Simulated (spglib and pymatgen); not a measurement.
TbMgSn structure problem

Consider the following.

```
TbMgSn
1.0
   -2.19850     2.19850     7.95158
    2.19850    -2.19850     7.95158
    2.19850     2.19850    -7.95158
Tb Mg Sn
2 2 2
Cartesian
  0.00000   0.00000  10.60264
  0.00000   0.00000   5.30052
  2.19850   0.00000   0.00000
  0.00000   2.19850   0.00000
  0.00000   0.00000  13.74287
  0.00000   0.00000   2.16029
```

Question: Reduce this cell to its standard setting and name the space group.

Answer: Tetragonal, point group 4/mmm, Pearson symbol tI12; the primitive cell holds 6 atoms. Sites, in one of the equivalent choices of origin:

Space group I4/mmm (No. 139); a = 4.397 Å, b = 4.397 Å, c = 15.903 Å, α = 90.00°, β = 90.00°, γ = 90.00°

```tsv
atom	site	symmetry	x	y	z
Tb	4e	4mm	0.0000	0.0000	0.3333
Mg	4c	mmm.	0.0000	0.5000	0.0000
Sn	4e	4mm	0.0000	0.0000	0.1358
```

Coordinates from mp-1071468 of the Materials Project (computed, not measured). (spglib and pymatgen; tolerance 0.01 Å.)
